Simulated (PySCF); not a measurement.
Gas-phase reaction: 2 In(CH3)3 + 2 C3H4 (allene) ⇌ 2 InH + 3 C4H8 (cyclic)

Energies from PySCF, thermal terms from the rigid-rotor harmonic-oscillator model, ideal gas at 1 bar. † marks an energy on the PBE0/def2-TZVP geometry and frequencies; other levels use their own. All species are closed-shell singlets. B3LYP is the form with VWN-RPA correlation. In: scalar-relativistic def2 core potential, no spin-orbit coupling. InH: computed as isolated molecules; such fragments, hydroxides, amides, oligomers or adducts are transient or little studied in the gas.

| level | ΔH°(298 K), kJ |
|---|---|
| B3LYP/def2-TZVP† | ? |
| BLYP/def2-TZVP† | 8 |
| PBE/def2-TZVP† | ? |
| PBE0/def2-SVP† | ? |
| PBE0/def2-TZVP | -91 |
| LDA/def2-TZVP† | -98 |
| ωB97M-V/def2-TZVP† | -51 |

Question: Fill in the missing entries.

Answer: 
- B3LYP/def2-TZVP†, ΔH°(298 K), kJ: -33
- PBE/def2-TZVP†, ΔH°(298 K), kJ: -52
- PBE0/def2-SVP†, ΔH°(298 K), kJ: -177
